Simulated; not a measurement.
# Bethe-Salpeter calculation for V2O5 (Pmmn)

How strongly are electron and hole bound in V2O5 (Pmmn), and what does that do to ε₂?

Method: G0W0 and the Bethe-Salpeter equation on LDA, plane waves, PAW.

**What was measured.**

- Gap 2.15 eV: direct optical gap from [F(R)hv]^2 plot, sample synthesized at 200 C; UV-vis diffuse reflectance, Kubelka-Munk; 300 K; powder (hydrothermal at 200 C then calcined) (“Impact of reaction temperatures on the particle size of V2O5 synthesized by facile hydrothermal technique and their auspicious photocatalytic performance in dye degradation”, 2022, arxiv:2205.04046).

- Gap 2.38 eV: optical gap from reflectance; optical reflectance; bulk crystal (literature value) (quoted in “Valence band excitations in V2O5”, 1999, arxiv:cond-mat/9912400).

- Gap 2.3 eV: optical gap from absorption; optical absorption; bulk crystal (literature value) (quoted in “Valence band excitations in V2O5”, 1999, arxiv:cond-mat/9912400).

- Gap 2.08 eV: direct optical gap from [F(R)hv]^2 plot, sample synthesized at 100 C; UV-vis diffuse reflectance, Kubelka-Munk; 300 K; powder (hydrothermal at 100 C then calcined; particles about 340 nm) (“Impact of reaction temperatures on the particle size of V2O5 synthesized by facile hydrothermal technique and their auspicious photocatalytic performance in dye degradation”, 2022, arxiv:2205.04046).

- Gap 2.11 eV: direct optical gap from [F(R)hv]^2 plot, sample synthesized at 180 C; UV-vis diffuse reflectance, Kubelka-Munk; 300 K; powder (hydrothermal at 180 C then calcined; particles about 457 nm) (“Impact of reaction temperatures on the particle size of V2O5 synthesized by facile hydrothermal technique and their auspicious photocatalytic performance in dye degradation”, 2022, arxiv:2205.04046).

This is a selection; 1 further report is not listed.

## 1. The starting structure

It takes space group Pmmn (No. 59, orthorhombic). The conventional cell has a = 3.564 Å, b = 11.512 Å, c = 4.368 Å, α = 90.00°, β = 90.00°, γ = 90.00°. Nearest to V lie 5 O at 1.58 to 2.02 Å. Nearest to O lie 1 V at 1.58 Å. O has 3 V at 1.88 to 2.02 Å nearest. Nearest to O lie 2 V at 1.78 Å. Farther neighbours and most contacts between anions are not listed.

The cell and positions come from the Crystallography Open Database and are kept as given unless a step says otherwise. The default PAW set here is soft_2. Its files were made with PBE.

## 2. G0W0 for the gap opening

G0W0 replaces the xc potential by the self-energy, built once from these orbitals. Only a window of levels is corrected, while the sums run over the empty bands that the input names.

This step: G0W0 on LDA, plane waves, PAW.

File input.yaml:

```yaml
crystal:
  lattice:
    - [3.564, 0.0, 0.0]
    - [0.0, 11.512, 0.0]
    - [0.0, 0.0, 4.368]
  atoms:
    - { symbol: V, position: [0.0, 0.85118, 0.1083] }
    - { symbol: V, position: [0.0, 0.14882, 0.1083] }
    - { symbol: V, position: [0.5, 0.35118, 0.8917] }
    - { symbol: V, position: [0.5, 0.64882, 0.8917] }
    - { symbol: O, position: [0.0, 0.8543, 0.469] }
    - { symbol: O, position: [0.0, 0.1457, 0.469] }
    - { symbol: O, position: [0.5, 0.3543, 0.531] }
    - { symbol: O, position: [0.5, 0.6457, 0.531] }
    - { symbol: O, position: [0.0, 0.6811, 0.997] }
    - { symbol: O, position: [0.0, 0.3189, 0.997] }
    - { symbol: O, position: [0.5, 0.1811, 0.003] }
    - { symbol: O, position: [0.5, 0.8189, 0.003] }
    - { symbol: O, position: [0.0, 0.0, 0.999] }
    - { symbol: O, position: [0.5, 0.5, 0.001] }
kpoints:
  mp_grid: { grid: [4, 2, 4] }
hamiltonian:
  xc: lda
scf:
  occupations: { method: fixed }
gw:
  n_empty_bands: 747
  ecut_chi: 150
  qp_bands: [v4, c4]
  qp_kpoints: band_edges
  screening: { model: contour_deformation }
```

Launch:

```
> dft run input.yaml --threads 8 --pin off --max-ram 55296MiB --backend cuda --events-out ev --progress --plain --runs-dir out --devices 1 --max-vram 24GiB  # rebuilt from the run's record
```

Numbers of over 12 decimals in the logs are rounded to 6 here.

The program printed:

```text
GPUs: using 1 of 1 available (devices: 1).
Engine: dft, x86_64-unknown-linux-gnu
Pseudopotentials: kind: paw
Pseudopotential: V, paw, valence charge 13, recommended cutoff 420 eV (normal), V.paw
Pseudopotential: O, paw, valence charge 6, recommended cutoff 420 eV (normal), O.paw
Functional definition: SPW92
  exchange = slater_x
  correlation = pw_c
concurrent solve slots: 6 of 8 are kept, ahead of what memory takes: no pass of the eigensolver takes more rounds on 6
device memory: the entry about to start is reckoned to put 6.2 GiB on a device that reports 78.6 GiB free (of which the cap on the GPU budget leaves the run 24.0 GiB)
GPU FFT provider: cuFFT
GPU libraries: cuBLAS 13.8.2, cuFFT 12.4.0, cuSOLVER 12.3.4
Crystal: 14 atoms, lattice volume = 179.214 Å³
Basis set: ecut = 420 eV, 3495 PW (Γ)
Bands: 70, of which v1, the nominal top of the filled ones, is band 56 counted from 1 (55 counted from 0)
Symmetry: 8 space group operations
Space group: Pmmn (ITA 59), of the structure as read, at distance tolerance 5.6e-5 Å
k-points: 18 of 32
Non-local potential: V, projectors of the file, l = 0: 3, l = 1: 2, l = 2: 3, l = 3: 1
Non-local potential: O, projectors of the file, l = 0: 2, l = 1: 2, l = 2: 1
PAW form: soft (Blöchl's): semilocal exchange-correlation on the pseudo side does not see the compensation charge
PAW frozen core: V, regenerated for the run's functional, and the local potential with it (the file was generated under x = pbe(κ = 0.804, μ = 0.219515), c = pbe(β = 0.066725))
[...]
ik  band        ε_KS         Σx   Σc(E_QP)       V_xc       Z   E_QP_lin       E_QP  E_QP is
     0    53      2.9115   -25.2595     4.8624   -20.1158  0.6753     2.6274     2.6303  root
     0    54      3.0810   -25.0866     4.5190   -20.2452  0.6757     2.7551     2.7587  root
     0    55      3.1659   -25.7219     4.8766   -20.5582  0.6768     2.8761     2.8788  root
     0    56      3.2278   -25.5438     4.2218   -21.0556  0.6897     2.9593     2.9614  root
     0    57      5.5876   -15.7530    -7.0275   -24.2846  0.6989     7.1691     7.0918  root
     0    58      5.7438   -16.0528    -6.5182   -24.0273  0.7005     7.2724     7.2000  root
     0    59      7.0696   -16.5731    -6.9723   -24.9082  0.6619     8.5210     8.4325  root
     0    60      7.1661   -16.8584    -6.6666   -24.9138  0.6650     8.6438     8.5549  root
[...]
15    53      3.1881   -25.2194     4.5395   -20.3302  0.6823     2.8345     2.8385  root *
    15    54      3.1881   -25.2194     4.5395   -20.3302  0.6823     2.8345     2.8385  root *
    15    55      3.3234   -24.8981     4.2001   -20.4445  0.6853     3.0681     3.0700  root *
    15    56      3.3234   -24.8981     4.2001   -20.4445  0.6853     3.0681     3.0700  root *
    15    57      6.2085   -16.5290    -6.9596   -24.9309  0.6859     7.7392     7.6507  root *
    15    58      6.2085   -16.5290    -6.9596   -24.9309  0.6859     7.7392     7.6507  root *
    15    59      6.8150   -16.3966    -6.9413   -24.8025  0.6811     8.3713     8.2796  root *
    15    60      6.8150   -16.3966    -6.9413   -24.8025  0.6811     8.3713     8.2796  root *
[...]
17    57      6.2197   -16.6365    -6.7937   -24.8612  0.6863     7.7363     7.6506  root
    17    58      6.2197   -16.6365    -6.7937   -24.8612  0.6863     7.7363     7.6506  root
    17    59      6.8969   -16.5280    -7.0160   -25.0003  0.6753     8.4491     8.3532  root
    17    60      6.8969   -16.5280    -7.0160   -25.0003  0.6753     8.4491     8.3532  root
[key lines of the parts left out:]
SCF converged after 11 iterations
Free energy (F): -17000.857985 eV
Fermi energy:    3.856133 eV
```

Run time: 28 s. Hardware: 1 × NVIDIA H100 80GB HBM3 with 8 threads of AMD EPYC 7R13 (Zen 3), shared host; peak memory 3.6 GiB; 72 s of CPU time.

Numbers from this step:

```
bands summed                                 : 803
RPA ε∞ on this mesh (eigenvalues)            : 3.738, 5.949, 6.476
plane waves in the screening matrix          : 773
q-points in the mesh                         : 32
G0W0 gap on the mesh                         : 3.546 eV
k of the valence top                         : -0.5, 0, -0.5
k of the conduction bottom                   : 0, 0, 0
starting gap on the mesh                     : 1.731 eV
Z at the valence top                         : 0.6904
Z at the conduction bottom                   : 0.6989
least direct G0W0 gap on the computed points : 3.802 eV
```

The gap on the mesh goes from 1.73 eV to 3.55 eV, a correction of +1.81 eV. Between the two edge states, bare exchange in place of the xc potential would open the gap by 13.30 eV, and correlation takes back 11.49 eV.

The least gap on the mesh changes by +1.815 eV and the levels at the start's least direct gap part by 1.813 eV; the latter is taken as a rigid shift (scissors) of the empty bands in the next step.

## 3. The Bethe-Salpeter equation

Optical absorption needs the electron-hole interaction, solved here in a basis of vertical transitions on the mesh. The screening is rebuilt for this mesh, statically, with 291 empty bands and 150 eV, which need not match the G0W0 run that gave the shift.

This step: Bethe-Salpeter equation with static RPA screening on LDA, plane waves, PAW.

Edit input.yaml of step 2 so:

```diff
@@ -27,6 +27,14 @@
 gw:
-  n_empty_bands: 747
+  n_empty_bands: 291
   ecut_chi: 150
-  qp_bands: [v4, c4]
-  qp_kpoints: band_edges
-  screening: { model: contour_deformation }
+  qp_bands: [v1, c1]
+  qp_kpoints: []
+  bse:
+    transition_bands: [v30, c8]
+    qp_source: scissors
+    spin: both
+    broadening: 0.15
+    e_max: 10
+    de: 0.1
+    n_excitons: 12
+    scissors: 1.813
```

The program printed:

```text
GPUs: using 1 of 1 available (devices: 1).
[...]
GPU FFT provider: cuFFT
GPU libraries: cuBLAS 13.8.2, cuFFT 12.4.0, cuSOLVER 12.3.4
Crystal: 14 atoms, lattice volume = 179.214 Å³
Basis set: ecut = 420 eV, 3495 PW (Γ)
Bands: 70, of which v1, the nominal top of the filled ones, is band 56 counted from 1 (55 counted from 0)
Symmetry: 8 space group operations
[...]
k-points: 18 of 32
[...]
GPU buffer pool allocated for 57600 grid points (all kernels)
[...]
SCF iter   1: F=—  HF=-17000.978552 eV  |F-HF|=—  |Δ(HF+E_count)|=         —  Δρ=1.84e-2  dr2=5.38e-1  ethr=1.77e-3  ⟨swp⟩=3.7  Hψ=3999  notcnv=0  defer=178
[...]
SCF iter  11: F=-17000.857985 eV  HF=-17000.857985 eV  |F-HF|=5.92e-8  |Δ(HF+E_count)|=   2.24e-8  Δρ=6.10e-6  dr2=7.55e-8  ethr=8.93e-11  ⟨swp⟩=8.9  Hψ=3874  notcnv=0
SCF 1 converged in 11 iterations: F = -17000.857985 eV  dr2 = 7.55e-8
[...]
NSCF: frozen V_eff on 18 k-points
[...]
G₀W₀ screening: q 1/18
[... further progress lines ...]
BSE kernel: spin channel 1/2
BSE solve: spin channel 1/2
BSE kernel: spin channel 2/2
BSE solve: spin channel 2/2
SCF converged after 11 iterations
Free energy (F): -17000.857985 eV
[...]
Internal energy: -17000.857985 eV  (E = F + TS)
E sigma→0 (E₀):  -17000.857985 eV
Fermi energy:    3.856133 eV
[...]
--- Band table (eV; the first three rows and the last of 18) ---
  k-point 0: bands = [... 52 lower, 2.9115, 3.0810, 3.1659, 3.2278, 5.5876, 5.7438, 7.0696, 7.1661, ... 10 higher]
  k-point 1: bands = [... 52 lower, 3.0060, 3.2366, 3.3600, 3.4558, 5.6503, 5.8184, 7.1071, 7.1997, ... 10 higher]
  k-point 2: bands = [... 52 lower, 3.1454, 3.4449, 3.5998, 3.7289, 5.7183, 5.8868, 7.1551, 7.2188, ... 10 higher]
  k-point 17: bands = [... 52 lower, 3.7964, 3.7964, 3.8457, 3.8457, 6.2197, 6.2197, 6.8969, 6.8969, ... 10 higher]
--- G₀W₀: static screening alone, 32 q-points, 291 empty bands' worth ---
[...]
no quasiparticle row is asked (gw.qp_kpoints: []): no self-energy is formed
--- BSE, the full Hamiltonian: transition bands 27..64 (1-based), QP source scissors Δ = 1.8130 eV, η = 0.1500 eV ---
  direct gap over the transition bands E_g = 3.8024 eV
  independent-particle ε₂ (isotropic): the first peak in photon energy that reaches 0.5 of the largest value on the photon grid stands at 4.4000 eV
  singlet: D = 7680 transitions (at most N_k N_v N_c = 32·30·8), matrices of 117.96 MB by symmetry, their asymmetry as assembled 1.15e-17
    solver: dense (7680 poles)
    ε₂ (isotropic): the first peak in photon energy that reaches 0.5 of the largest value on the photon grid stands at 3.4000 eV
    lowest excitons Ω (binding E_g − Ω): Ω1 = 2.8213 eV (0.9811 eV) Ω2 = 2.8252 eV (0.9772 eV) Ω3 = 3.2822 eV (0.5202 eV)
  triplet (exchange-off; dark — its exciton energies are the physical product): D = 7680 transitions (at most N_k N_v N_c = 32·30·8), matrices of 117.96 MB by symmetry, their asymmetry as assembled 1.10e-17
    solver: dense (7680 poles)
[...]
```

Elapsed: 13 s, on 1 × NVIDIA H100 80GB HBM3 with 8 threads; peak memory 2.8 GiB; 55 s of CPU time.

bse_excitons_triplet.tsv:

```text
# bse excitons: channel = triplet (dark — its exciton energies are the physical product), n_excitons = 12 (ranked ascending in energy_ev)
# transition_bands = [27, 64] (1-based inclusive; [v30, c8]), kernel dimension D = 7680 (at most N_k N_v N_c = 32 x 30 x 8), memory of the matrices that symmetry leaves = 117964864 bytes
# qp_source = scissors, shift_ev = 1.813000
# broadening_ev = 0.150000
# hamiltonian = full (excitation and de-excitation coupled)
# exchange_cutoff = none
# solver = dense
# direct_gap_ev = 3.802382
# matrix_asymmetry = 1.099456e-17
# rank	energy_ev	weight_ang2	binding_ev
1	2.791846	0.000000e0	1.010536
2	2.794777	0.000000e0	1.007605
3	3.077347	0.000000e0	0.725035
4	3.089221	9.389937e0	0.713161
5	3.236111	0.000000e0	0.566271
6	3.264330	0.000000e0	0.538051
7	3.298448	7.242930e-2	0.503934
8	3.314461	5.623943e0	0.487921
9	3.319788	0.000000e0	0.482593
10	3.330277	0.000000e0	0.472105
11	3.419675	0.000000e0	0.382707
12	3.419753	1.729343e0	0.382629
```

This step gave:

- RPA ε∞ on this mesh (eigenvalues): 3.731, 5.941, 6.465
- lowest singlet exciton: 2.821 eV
- binding of the lowest state below the direct gap: 0.9811 eV
- first strong exciton (over a fiftieth of the strongest listed): 3.371 eV
- direct gap of the transition levels: 3.802 eV
- transitions in the window: 7680
- lowest triplet exciton: 2.792 eV
- triplet binding: 1.011 eV

The lowest singlet stands at 2.821 eV, 0.981 eV under the least direct gap on its mesh.

Singlet. Lines of the exciton spectrum (strongest = 100):

```
position (eV)             label  weight, relative
        2.821  binding 0.981 eV               0.0
        2.825  binding 0.977 eV               0.0
        3.282  binding 0.520 eV               0.0
        3.341  binding 0.462 eV               0.0
        3.360  binding 0.442 eV               0.0
        3.371  binding 0.431 eV               100
        3.388  binding 0.414 eV                71
        3.424  binding 0.378 eV               0.0
        3.441  binding 0.361 eV                12
        3.475  binding 0.327 eV               0.0
        3.482  binding 0.320 eV               0.0
        3.501  binding 0.302 eV               1.2
```

Labels count from the least direct gap. A state built on deeper or higher bands can be bound though it lies near or above that gap.

The ε₂ has structure finer than the step of the table below, so its rows give means over 0.5 eV, whole bins alone (the curve runs from 0 to 10 eV). Peaks (eV: height): BSE xx 3.40: 8.88, 5.10: 7.69; BSE yy 3.60: 8.76, 4.70: 7.75, 8.30: 2.28; BSE zz 8.00: 2.08, 9.20: 3.71; no interaction, no local fields xx 4.40: 6.42, 5.90: 8.17, 7.00: 4.22; no interaction, no local fields yy 4.30: 8.59, 5.70: 8.14.

Lorentzian half-width 0.15 eV; transition window only. Limits: finite bands, cutoff and mesh; no spin polarisation; d states lean on the start; coarse k mesh. Table of ε₂ by photon energy; means over each step:

```
photon energy (eV)  BSE xx  BSE yy   BSE zz  no interaction, no local fields xx  no interaction, no local fields yy  no interaction, no local fields zz
               0.5  0.0232  0.0245  0.00314                              0.0114                              0.0137                             0.00587
               1.0  0.0514  0.0544  0.00660                              0.0242                              0.0292                              0.0123
               1.5  0.0934  0.0993   0.0108                              0.0402                              0.0493                              0.0198
               2.0   0.173   0.183   0.0165                              0.0629                              0.0788                              0.0295
               2.5   0.389   0.403   0.0256                              0.0999                               0.129                              0.0432
               3.0    2.00    1.75   0.0479                               0.173                               0.235                              0.0650
               3.5    5.96    7.63    0.145                               0.389                               0.577                               0.109
               4.0    3.42    5.98    0.287                                2.00                                3.61                               0.280
               4.5    4.34    4.95    0.503                                5.25                                6.98                               0.721
               5.0    6.92    4.31     1.10                                3.05                                4.08                                1.33
               5.5    5.04    2.54     1.44                                4.83                                6.34                                4.26
               6.0    3.64    2.25     1.34                                7.00                                5.99                                5.68
               6.5    3.16    1.64     1.39                                4.09                                2.92                                3.78
               7.0    2.14    1.14     1.34                                3.73                                1.95                                4.09
               7.5    1.61    1.53     1.63                                3.27                                1.17                                3.92
               8.0    1.52    1.83     1.91                                2.01                                1.23                                2.42
               8.5    1.15    1.56     1.73                                1.85                                1.36                                1.60
               9.0    1.03   0.687     2.81                                1.86                                1.82                                1.11
               9.5   0.523   0.294     2.21                                1.57                                1.85                               0.824
```

Lorentzian half-width 0.15 eV; transition window only. Table of ε₁ by photon energy:

```
photon energy (eV)  BSE xx  BSE yy  BSE zz  no interaction, no local fields xx  no interaction, no local fields yy  no interaction, no local fields zz
               0.0    3.89    3.76    1.91                                3.34                                3.42                                2.53
               0.5    3.92    3.80    1.91                                3.36                                3.44                                2.54
               1.0    4.04    3.93    1.93                                3.42                                3.51                                2.57
               1.5    4.27    4.17    1.95                                3.53                                3.64                                2.63
               2.0    4.68    4.61    2.00                                3.69                                3.84                                2.71
               2.5    5.48    5.45    2.07                                3.95                                4.17                                2.82
               3.0    7.55    7.56    2.17                                4.38                                4.73                                3.00
               3.5    1.93    5.61    2.32                                5.17                                5.83                                3.27
               4.0    3.13    1.01    2.48                                7.05                                8.82                                3.73
               4.5    4.41    2.72    2.64                                3.44                                2.10                                4.27
               5.0    2.71   -1.99    2.84                                3.39                                2.47                                4.99
               5.5   -1.18  -0.556    2.13                                4.71                                3.85                                6.39
               6.0  -0.191  -0.376    2.09                               0.263                               -1.67                                1.19
               6.5   -1.43  -0.528    1.88                              -0.548                               -1.88                                1.19
               7.0   -1.27  -0.115    1.69                               0.216                               -1.35                                1.06
               7.5  -0.582   0.575    1.86                              -0.875                              -0.636                              -0.966
               8.0  -0.816  0.0954    1.45                              -0.896                               0.149                               -1.12
               8.5  -0.652   -1.04    1.35                              -0.246                              0.0520                               -1.18
               9.0  -0.534  -0.786    1.51                              -0.602                               0.148                              -0.988
               9.5  -0.880  -0.514   -1.18                              -0.708                              -0.648                              -0.657
              10.0  -0.428  -0.161  -0.858                              -0.915                               -1.33                              -0.669
```

[end of part 1 of 2]

[Paths, hosts, dates, memory and timing lines, banners, echoed tables and standing remarks are left out of the program output.]

[Logs are printed without paths, hosts, clocks, repeated set-up lines and the standing remarks that a program may print on its own settings, such as how far it seeks lower states.]

[Runs of the session that timed out or met a known fault of the program may be left out.]

[Cells called generated may have been cut or substituted from an entry of the Crystallography Open Database or the Materials Project.]

[Hosts, paths, dates, database ids (printed as entryN), source tags and the programs' standing remarks are cut or masked in the printed files.]
